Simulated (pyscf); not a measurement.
Single points on ωB97X-D3(BJ)/def2-SVP structures (PySCF, gas phase).

Problem. What is the homolytic dissociation enthalpy (298 K, ωB97M-D3(BJ)/def2-TZVP) of the Ge–Se bond of `[SeH][GeH2][SeH]`, to SeH• + •H₂Ge–SeH?

Solution. Ge–Se to SeH• + •H₂Ge–SeH: 67.0 kcal/mol. The 7 functionals that were run give +65.3 (M06-2X) to +75.2 kcal/mol (ωB97X-D3(BJ)). Other isomers of •H₂Ge–SeH were not searched in full and may lie lower. Left out: the spin-orbit lowering of SeH, which is large for Br, Se, Te and I. Elements up to Kr have no core potential and no relativistic terms here.
